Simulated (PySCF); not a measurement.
Gas-phase reaction: CH₃SiH ⇌ H₂CSiH₂

Method: PySCF energies (xtb for GFN2) plus ideal-gas RRHO corrections (1 bar). † marks an energy on the PBE0/def2-TZVP geometry and frequencies; other levels use their own. 6-31G* has spherical d functions here. All species are closed-shell singlets. B3LYP is the form with VWN-RPA correlation. CH₃SiH, H₂CSiH₂: computed as isolated molecules; such fragments, hydroxides, amides, oligomers or adducts are transient or little studied in the gas. The harmonic model lacks anharmonicity and excited electronic states, which grow with temperature; levels with a mode under 35 cm⁻¹ are left out. Internal rotation in CH₃SiH is treated as a harmonic vibration of one conformer, which makes the entropy rough.

| level | ΔE electronic, kJ | ΔH°(298 K), kJ | ΔS°(298 K), J/K | ΔG°(1200 K), kJ |
|---|---|---|---|---|
| B3LYP/6-31G* | 0 | -5 | -14 | 10 |
| GFN2-xTB | -11 | -20 | -8 | -16 |
| M06-2X/def2-TZVP† | -1 | -6 | -16 | 12 |
| PBE/def2-TZVP† | -14 | -19 | -16 | -1 |
| PBE0/def2-SVP† | -3 | -8 | -16 | 10 |
ΔH° is lowest at GFN2-xTB and highest at B3LYP/6-31G*. No reference value is set beside these.
